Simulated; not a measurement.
# 7Li NMR of paramagnetic Li3Mn3P4O16

Wanted: contact shifts and dipolar anisotropies of 7Li, 31P and 17O in paramagnetic Li3Mn3P4O16 at 330 K.

Calculated with an electronic-structure code; DFT, PBEsol+U, plane-wave PAW, default files (PAW set soft_2), collinear spin, scalar-relativistic.

## Step 1: The structure

The cell holds 26 atoms: 3 Mn, 4 P, 16 O and 3 Li. Its edges and angles: a = 5.010 Å, b = 6.706 Å, c = 9.903 Å, α = 78.2°, β = 87.4°, γ = 74.2°.

The cell is a computed entry of the Materials Project; it need not be the form that is stable at ambient conditions. The atoms were relaxed beforehand at this level of theory at fixed cell, with all moments parallel.

## Step 2: All moments parallel

With all Mn moments parallel, the spin density at each nucleus is that of the fully magnetised paramagnet. A Hubbard U holds the open shell closer to the ion than the plain functional does, which changes how much spin reaches the ligands.

File input.yaml:

```yaml
crystal:
  lattice:
    - [5.010218, 0.0, 0.0]
    - [1.831182, 6.451011, 0.0]
    - [0.454769, 1.977396, 9.692823]
  atoms:
    - { symbol: Mn, position: [0.9766722541, 0.5829373122, 0.8453530506], spin: 4.0 }
    - { symbol: Mn, position: [0.5, 0.5, 0.0], spin: 4.0 }
    - { symbol: Mn, position: [0.0233277459, 0.4170626878, 0.1546469494], spin: 4.0 }
    - { symbol: P, position: [0.4894797387, 0.6659016031, 0.273913756] }
    - { symbol: P, position: [0.3903872161, 0.9171349704, 0.7397039645] }
    - { symbol: P, position: [0.6096127839, 0.0828650296, 0.2602960355] }
    - { symbol: P, position: [0.5105202613, 0.3340983969, 0.726086244] }
    - { symbol: O, position: [0.690672195, 0.7834282698, 0.7227149647] }
    - { symbol: O, position: [0.7699566985, 0.4918343083, 0.2996183499] }
    - { symbol: O, position: [0.7844516155, 0.6267288559, 0.0120600084] }
    - { symbol: O, position: [0.7566224678, 0.1889670707, 0.1330002213] }
    - { symbol: O, position: [0.6783646409, 0.367200344, 0.847512031] }
    - { symbol: O, position: [0.5761548271, 0.8796960536, 0.2035693549] }
    - { symbol: O, position: [0.6812560363, 0.3106678634, 0.6023812089] }
    - { symbol: O, position: [0.780372701, 0.0164226297, 0.3900998551] }
    - { symbol: O, position: [0.219627299, 0.9835773703, 0.6099001449] }
    - { symbol: O, position: [0.3187439637, 0.6893321366, 0.3976187911] }
    - { symbol: O, position: [0.4238451729, 0.1203039464, 0.7964306451] }
    - { symbol: O, position: [0.3216353591, 0.632799656, 0.152487969] }
    - { symbol: O, position: [0.2433775322, 0.8110329293, 0.8669997787] }
    - { symbol: O, position: [0.2155483845, 0.3732711441, 0.9879399916] }
    - { symbol: O, position: [0.2300433015, 0.5081656917, 0.7003816501] }
    - { symbol: O, position: [0.309327805, 0.2165717302, 0.2772850353] }
    - { symbol: Li, position: [0.0650184102, 0.7918065881, 0.5238540343] }
    - { symbol: Li, position: [0.9349815898, 0.2081934119, 0.4761459657] }
    - { symbol: Li, position: [0.0, 0.0, 0.0] }
magnetization:
  spin_polarized: true
kpoints:
  mp_grid: { grid: [5, 4, 3] }
scf:
  lower_state_search: "off"
  occupations: { method: fermi_dirac, width: 0.02 }
hamiltonian:
  xc: pbesol
  hubbard: [{ species: Mn, l: d, u_eff: 3.9 }]
output:
  efg:
    contact_densities: true
    quadrupole_moments_barn: { Mn: 0.33, O: -0.02558, Li: -0.0401 }
  forces: false
  write_density: true
  write_potential: true
  elf: true
  volumetric_format: npy
```

Started as:

```sh
$ dft run input.yaml --threads 8 --pin off --max-ram 16384MiB --backend cpu --events-out ev --progress --plain --runs-dir out
```

Numbers of over 12 decimals in the logs are rounded to 6 here.

The log of the run:

```text
[a pick of lines, long numbers rounded; other set-up, energy and force rows are left out]
Functional definition: PBEsol
Crystal: 26 atoms, lattice volume = 313.281 Å³
Basis set: ecut = 420 eV, 6113 PW (Γ)
Symmetry: 2 space group operations
Magnetic group: BNS 2.4 (UNI 4), of the structure as read, at distance tolerance 6.8e-5 Å
k-points: 31 of 60
Functional: x = pbesol(κ = 0.804, μ = 0.123457), c = pbesol(β = 0.046)
SCF iter   1: F=—  HF=-24238.236009 eV  |F-HF|=—  |Δ(HF+E_count)|=         —  Δρ=3.70e-1 (↑1.50e-1 ↓3.70e-1)  dr2=1.69e3  dr2_m=4.48e1  M=1.162 μB ∫|m|=1.699 μB  β_m=0.30  ethr=3.10e-3  ⟨swp⟩=7.0  Hψ=32946  notcnv=0  defer=407
preconditioner: auto → Kerker (q_TF=auto, 2.464 Å⁻¹)  [metal: Δε(μ)=0.004 eV  Ē_g=15.038 eV  σ=0.020 eV  W_gap=0.05  n_scr=72 (ndim 8)  ℏωp=24.8 eV  f_vac=0.057  D(μ)=12.46/eV (n_scr^D=102)]
SCF iter   2: F=—  HF=-24182.300050 eV  |F-HF|=—  |Δ(HF+E_count)|=    5.59e1  Δρ=1.11e-1 (↑1.11e-1 ↓9.85e-2)  dr2=9.38e1  dr2_m=1.18e0  M=12.000 μB ∫|m|=12.379 μB  β_m=0.30  ethr=3.10e-3  ⟨swp⟩=6.1  Hψ=20972  notcnv=0  defer=1452
preconditioner: auto → Resta (q_TF=auto, 2.464 Å⁻¹)  ε∞=3.5  [insulator: Δε(μ)=1.009 eV  Ē_g=15.804 eV  σ=0.020 eV  W_gap=1.00  n_scr=72 (ndim 8)  ℏωp=24.8 eV  f_vac=0.038  D(μ)=0.00/eV (n_scr^D=0)  ε∞_Penn≈3.5]
SCF iter   3: F=—  HF=-24162.575719 eV  |F-HF|=—  |Δ(HF+E_count)|=    1.97e1  Δρ=5.93e-2 (↑5.32e-2 ↓5.93e-2)  dr2=2.69e1  dr2_m=6.53e-1  M=12.000 μB ∫|m|=12.585 μB  β_m=0.30  ethr=3.10e-3  ⟨swp⟩=4.4  Hψ=15340  notcnv=0  defer=1428
SCF iter   4: F=—  HF=-24157.508917 eV  |F-HF|=—  |Δ(HF+E_count)|=    5.07e0  Δρ=3.09e-2 (↑2.34e-2 ↓3.09e-2)  dr2=5.13e0  dr2_m=6.51e-1  M=12.000 μB ∫|m|=12.750 μB  β_m=0.40  ethr=3.10e-3  ⟨swp⟩=3.9  Hψ=14898  notcnv=0  defer=1356
SCF iter   5: F=—  HF=-24157.438176 eV  |F-HF|=—  |Δ(HF+E_count)|=   7.07e-2  Δρ=1.67e-2 (↑1.11e-2 ↓1.67e-2)  dr2=1.21e0  dr2_m=2.32e-1  M=12.000 μB ∫|m|=12.843 μB  β_m=0.55  ethr=3.02e-3  ⟨swp⟩=2.6  Hψ=11621  notcnv=0  defer=1356
SCF iter   6: F=—  HF=-24157.797197 eV  |F-HF|=—  |Δ(HF+E_count)|=   3.59e-1  Δρ=8.87e-3 (↑8.87e-3 ↓5.44e-3)  dr2=4.87e-1  dr2_m=3.97e-2  M=12.000 μB ∫|m|=12.931 μB  β_m=0.52  ethr=7.13e-4  ⟨swp⟩=3.9  Hψ=12662  notcnv=0  defer=1357
SCF iter   7: F=—  HF=-24157.758120 eV  |F-HF|=—  |Δ(HF+E_count)|=   3.91e-2  Δρ=1.81e-3 (↑1.81e-3 ↓1.64e-3)  dr2=4.14e-2  dr2_m=5.88e-4  M=12.000 μB ∫|m|=12.917 μB  β_m=0.60  ethr=2.87e-4  ⟨swp⟩=2.9  Hψ=11679  notcnv=0  defer=1357
SCF iter   8: F=—  HF=-24157.767251 eV  |F-HF|=—  |Δ(HF+E_count)|=   9.13e-3  Δρ=1.20e-3 (↑1.20e-3 ↓8.56e-4)  dr2=1.32e-2  dr2_m=3.24e-4  M=12.000 μB ∫|m|=12.925 μB  β_m=0.59  ethr=2.44e-5  ⟨swp⟩=3.4  Hψ=12021  notcnv=0  defer=1357
SCF iter   9: F=—  HF=-24157.771942 eV  |F-HF|=—  |Δ(HF+E_count)|=   4.69e-3  Δρ=4.68e-4 (↑4.68e-4 ↓4.21e-4)  dr2=3.35e-3  dr2_m=2.02e-5  M=12.000 μB ∫|m|=12.923 μB  β_m=0.79  ethr=7.74e-6  ⟨swp⟩=3.4  Hψ=11118  notcnv=0  defer=1357
SCF iter  10: F=—  HF=-24157.775880 eV  |F-HF|=—  |Δ(HF+E_count)|=   3.94e-3  Δρ=5.14e-4 (↑5.14e-4 ↓3.17e-4)  dr2=1.80e-3  dr2_m=5.48e-5  M=12.000 μB ∫|m|=12.925 μB  β_m=0.65  ethr=1.97e-6  ⟨swp⟩=2.6  Hψ=11826  notcnv=0  defer=1357
SCF iter  11: F=—  HF=-24157.776015 eV  |F-HF|=—  |Δ(HF+E_count)|=   1.34e-4  Δρ=1.42e-4 (↑1.42e-4 ↓8.88e-5)  dr2=1.38e-4  dr2_m=4.06e-6  M=12.000 μB ∫|m|=12.924 μB  β_m=0.65  ethr=1.06e-6  ⟨swp⟩=2.2  Hψ=11638  notcnv=0  defer=1357
SCF iter  12: F=—  HF=-24157.776076 eV  |F-HF|=—  |Δ(HF+E_count)|=   6.15e-5  Δρ=5.66e-5 (↑5.66e-5 ↓3.96e-5)  dr2=2.36e-5  dr2_m=6.59e-7  M=12.000 μB ∫|m|=12.924 μB  β_m=0.83  ethr=8.12e-8  ⟨swp⟩=2.1  Hψ=10408  notcnv=0  defer=1357
SCF iter  13: F=—  HF=-24157.776251 eV  |F-HF|=—  |Δ(HF+E_count)|=   1.75e-4  Δρ=3.53e-5 (↑3.53e-5 ↓2.39e-5)  dr2=9.17e-6  dr2_m=2.45e-7  M=12.000 μB ∫|m|=12.924 μB  β_m=0.77  ethr=1.39e-8  ⟨swp⟩=2.0  Hψ=9975  notcnv=0  defer=1357
SCF iter  14: F=—  HF=-24157.776254 eV  |F-HF|=—  |Δ(HF+E_count)|=   2.89e-6  Δρ=1.39e-5 (↑1.39e-5 ↓1.07e-5)  dr2=1.68e-6  dr2_m=2.53e-8  M=12.000 μB ∫|m|=12.924 μB  β_m=0.74  ethr=5.39e-9  ⟨swp⟩=2.0  Hψ=9703  notcnv=0  defer=1357
SCF iter  15: F=—  HF=-24157.776255 eV  |F-HF|=—  |Δ(HF+E_count)|=   8.91e-7  Δρ=7.83e-6 (↑7.83e-6 ↓5.04e-6)  dr2=4.48e-7  dr2_m=1.12e-8  M=12.000 μB ∫|m|=12.924 μB  β_m=0.74  ethr=9.87e-10  ⟨swp⟩=2.6  Hψ=11835  notcnv=0  defer=1357
iter 16 met the thresholds in force, and the SCF goes on: an eigenvalue changes by 0.67 meV, over its tolerance of 0.50 meV (output.eigenvalues, Limitations)
SCF iter  16: F=-24157.776255 eV  HF=-24157.776255 eV  |F-HF|=4.89e-9  |Δ(HF+E_count)|=   5.40e-8  Δρ=2.70e-6 (↑2.70e-6 ↓1.82e-6)  dr2=7.81e-8  dr2_m=1.44e-9  M=12.000 μB ∫|m|=12.924 μB  β_m=0.76  ethr=5.88e-11  ⟨swp⟩=15.1  Hψ=42157  notcnv=0
SCF iter  17: F=-24157.776255 eV  HF=-24157.776255 eV  |F-HF|=3.50e-9  |Δ(HF+E_count)|=   4.56e-8  Δρ=1.32e-6 (↑1.32e-6 ↓9.20e-7)  dr2=1.50e-8  dr2_m=2.32e-10  M=12.000 μB ∫|m|=12.924 μB  ethr=4.59e-11  ⟨swp⟩=2.0  Hψ=20835  notcnv=0
SCF 1 converged in 17 iterations: F = -24157.776255 eV  dr2 = 1.50e-8
SCF converged after 17 iterations
an eigenvalue changed by more than its tolerance at an iteration that met the thresholds in force, so the SCF went on 1 time: the last check found none over its tolerance
[...]
electrostatic potential = -619.368024 V   contact ρ = 2142.464785 e/Å³   contact ρ_s (e/Å³): all electrons +0.047721, valence +0.053030
  atom   9  O  V_zz =    +9.514338   η = 0.5269   by run symmetry: allowed   C_q = -5.8848 MHz
            electrostatic potential = -619.195566 V   contact ρ = 2142.684423 e/Å³   contact ρ_s (e/Å³): all electrons +0.029163, valence +0.031116
  atom  10  O  V_zz =    -3.245222   η = 0.4354   by run symmetry: allowed   C_q = +2.0072 MHz
            electrostatic potential = -618.713446 V   contact ρ = 2144.473778 e/Å³   contact ρ_s (e/Å³): all electrons +0.060606, valence -0.187795
  atom  11  O  V_zz =    +8.844162   η = 0.2493   by run symmetry: allowed   C_q = -5.4703 MHz
            electrostatic potential = -619.218239 V   contact ρ = 2142.846280 e/Å³   contact ρ_s (e/Å³): all electrons +0.944343, valence +1.038359
  atom  12  O  V_zz =    +9.454448   η = 0.5416   by run symmetry: allowed   C_q = -5.8478 MHz
            electrostatic potential = -618.871105 V   contact ρ = 2142.731624 e/Å³   contact ρ_s (e/Å³): all electrons +0.605517, valence +0.614882
  atom  13  O  V_zz =   +13.280876   η = 0.3940   by run symmetry: allowed   C_q = -8.2145 MHz
            electrostatic potential = -618.420392 V   contact ρ = 2141.623590 e/Å³   contact ρ_s (e/Å³): all electrons +0.157242, valence +0.160093
  atom  14  O  V_zz =    +7.723696   η = 0.0571   by run symmetry: allowed   C_q = -4.7773 MHz
            electrostatic potential = -620.471242 V   contact ρ = 2143.335163 e/Å³   contact ρ_s (e/Å³): all electrons +0.010270, valence -0.018988
  atom  15  O  V_zz =    +8.765393   η = 0.2110   by run symmetry: allowed   C_q = -5.4216 MHz
            electrostatic potential = -620.204985 V   contact ρ = 2142.857497 e/Å³   contact ρ_s (e/Å³): all electrons +0.011378, valence +0.001463
  atom  16  O  V_zz =    +8.765393   η = 0.2110   by run symmetry: allowed   C_q = -5.4216 MHz
            electrostatic potential = -620.204985 V   contact ρ = 2142.857497 e/Å³   contact ρ_s (e/Å³): all electrons +0.011378, valence +0.001463
  atom  17  O  V_zz =    +7.723696   η = 0.0571   by run symmetry: allowed   C_q = -4.7773 MHz
            electrostatic potential = -620.471242 V   contact ρ = 2143.335163 e/Å³   contact ρ_s (e/Å³): all electrons +0.010270, valence -0.018988
  atom  18  O  V_zz =   +13.280876   η = 0.3940   by run symmetry: allowed   C_q = -8.2145 MHz
            electrostatic potential = -618.420392 V   contact ρ = 2141.623590 e/Å³   contact ρ_s (e/Å³): all electrons +0.157242, valence +0.160093
  atom  19  O  V_zz =    +9.454448   η = 0.5416   by run symmetry: allowed   C_q = -5.8478 MHz
            electrostatic potential = -618.871105 V   contact ρ = 2142.731624 e/Å³   contact ρ_s (e/Å³): all electrons +0.605517, valence +0.614882
  atom  20  O  V_zz =    +8.844162   η = 0.2493   by run symmetry: allowed   C_q = -5.4703 MHz
            electrostatic potential = -619.218239 V   contact ρ = 2142.846280 e/Å³   contact ρ_s (e/Å³): all electrons +0.944343, valence +1.038359
  atom  21  O  V_zz =    -3.245222   η = 0.4354   by run symmetry: allowed   C_q = +2.0072 MHz
            electrostatic potential = -618.713446 V   contact ρ = 2144.473778 e/Å³   contact ρ_s (e/Å³): all electrons +0.060606, valence -0.187795
  atom  22  O  V_zz =    +9.514338   η = 0.5269   by run symmetry: allowed   C_q = -5.8848 MHz
            electrostatic potential = -619.195566 V   contact ρ = 2142.684423 e/Å³   contact ρ_s (e/Å³): all electrons +0.029163, valence +0.031116
  atom  23  O  V_zz =   +10.448886   η = 0.3375   by run symmetry: allowed   C_q = -6.4629 MHz
            electrostatic potential = -619.368024 V   contact ρ = 2142.464785 e/Å³   contact ρ_s (e/Å³): all electrons +0.047721, valence +0.053030
  atom  24  Li V_zz =    +0.134611   η = 0.4100   by run symmetry: allowed   C_q = -0.1305 MHz
            electrostatic potential = -168.237516 V   contact ρ = 92.908363 e/Å³   contact ρ_s (e/Å³): all electrons +0.001147, valence +0.001113
  atom  25  Li V_zz =    +0.134611   η = 0.4100   by run symmetry: allowed   C_q = -0.1305 MHz
            electrostatic potential = -168.237516 V   contact ρ = 92.908363 e/Å³   contact ρ_s (e/Å³): all electrons +0.001147, valence +0.001113
  atom  26  Li V_zz =    -0.310460   η = 0.1865   by run symmetry: allowed   C_q = +0.3010 MHz
            electrostatic potential = -165.833205 V   contact ρ = 92.739719 e/Å³   contact ρ_s (e/Å³): all electrons +0.006431, valence +0.006186
--- Band table (eV; the first three rows and the last of 62) ---
  k-point 0 ↑: bands = ["-76.9389", "-76.9061", "-76.9043", "-45.9480", "-45.8407", "-45.8128", "-45.7989", "-45.7945", "-45.7849", "-45.6032", "-45.5939", "-45.5895", "-39.9946", "-37.7909", "-37.7734", "-17.0138", "-16.9605", "-15.6650", "-15.6490", "-14.6493", "-14.5010", "-14.1260", "-14.0341", "-13.9962", "-13.8048", "-13.7725", "-13.4134", "-13.4053", "-13.3576", "-13.3427", "-12.9777", "-5.7467", "-5.6955", "- [...]
  k-point 1 ↑: bands = ["-76.9389", "-76.9061", "-76.9043", "-45.9480", "-45.8407", "-45.8128", "-45.7989", "-45.7945", "-45.7849", "-45.6032", "-45.5939", "-45.5895", "-39.9946", "-37.7909", "-37.7734", "-17.0061", "-16.9686", "-15.6663", "-15.6477", "-14.6480", "-14.5084", "-14.1106", "-14.0373", "-13.9929", "-13.8024", "-13.7749", "-13.4617", "-13.3668", "-13.3564", "-13.3432", "-12.9779", "-5.7343", "-5.7086", "- [...]
  k-point 2 ↑: bands = ["-76.9389", "-76.9061", "-76.9043", "-45.9480", "-45.8407", "-45.8128", "-45.7989", "-45.7945", "-45.7849", "-45.6032", "-45.5939", "-45.5895", "-39.9946", "-37.7909", "-37.7734", "-16.9677", "-16.9306", "-15.8216", "-15.7474", "-14.4986", "-14.4143", "-14.1325", "-14.0314", "-14.0073", "-13.8044", "-13.7745", "-13.4211", "-13.4083", "-13.3558", "-13.3470", "-12.9781", "-5.8659", "-5.7677", "- [...]
  k-point 30 ↓: bands = ["-72.6965", "-72.5808", "-72.5778", "-42.1175", "-41.8204", "-41.8011", "-41.7279", "-41.7090", "-41.7043", "-41.0479", "-40.9698", "-40.9651", "-39.9930", "-37.7906", "-37.7732", "-16.9017", "-16.8781", "-15.7335", "-15.6932", "-14.3941", "-14.3480", "-14.1588", "-14.0846", "-13.8224", "-13.7631", "-13.6469", "-13.4622", "-13.4000", "-13.3896", "-13.3582", "-13.2251", "-5.7498", "-5.6987", " [...]
Occupation matrices written to <dir>
[key lines of the parts left out:]
Magnetization: 12.0000 μB (91.0000 up, 79.0000 down)
Free energy (F): -24157.776255 eV
Fermi energy:    4.901491 eV
```

Elapsed: 44 s, on 8 threads of Arm Neoverse V2, shared host; peak memory 3.2 GiB; 5.8 min of CPU time.

The cell holds 12.00 μB on 3 Mn, so S = 2.00. The contact field is B = (2μ₀/3) μB ρ_s, 7.769 T for 1 e/Å³, and A_iso = γB/(2πS) sums over all ions. The valence part leaves out the polarisation of the shells that the files keep in the core (H has none; for Li and Na most or all inner electrons count as valence):

```csv
site,atom,atoms in cell,links to Mn,field (T),valence part (T),A_iso (MHz)
Li(1),24,2,1 Mn through links of 101° (1),0.00892,0.00865,0.0738
Li(2),26,1,6 Mn through links of 99 to 103° (6) and 108° (2),0.0500,0.0481,0.413
P(1),4,2,3 Mn through links of 123 to 131° (3),2.21,2.17,19.0
P(2),5,2,3 Mn through links of 117 to 122° (2) and 136° (1),1.57,1.55,13.6
O(1),8,2,bonded to 1 Mn at 1.94 Å,0.371,0.412,-1.07
O(2),9,2,bonded to 1 Mn at 1.92 Å,0.227,0.242,-0.654
O(3),10,2,bonded to 3 Mn at 1.87 to 1.96 Å,0.471,-1.46,-1.36
O(4),11,2,bonded to 2 Mn at 2.30 to 2.33 Å,7.34,8.07,-21.2
O(5),12,2,bonded to 2 Mn at 1.97 to 2.34 Å,4.70,4.78,-13.6
O(6),13,2,no Mn within 3.2 Å,1.22,1.24,-3.53
O(7),14,2,no Mn within 3.2 Å,0.0798,-0.148,-0.230
O(8),15,2,no Mn within 3.2 Å,0.0884,0.0114,-0.255
```

Spin density in the ab plane at fractional z = 0.000, with atoms of Mn and O and Li within 0.2 Å of it.

Ten even steps from '_' (-0.3 e/Å³) to '@' (6.3 e/Å³), each cell a mean:
```
____________________________
____________________________
____________________________
____________________________
____________________________
____________________________
____________..______________
__________..==--____________
__________..##@@--__________
____________--##==..________
______________::..__________
____________________________
____________________________
____________________________
____________________________
____________________________
____________________________
____________________________
```
Columns run along a (5.0 Å), rows up along b (6.7 Å). Atoms in or near the plane, at fractional coordinates: Mn at (0.50, 0.50), O at (0.78, 0.63), O at (0.22, 0.37), Li at (0.00, 0.00).

(Part 1 of 2 ends here.)

[Logs are printed without paths, hosts, clocks, repeated set-up lines and the standing remarks that a program may print on its own settings, such as how far it seeks lower states.]

[Hosts, paths, dates, database ids (printed as entryN), source tags and the programs' standing remarks are cut or masked in the printed files.]
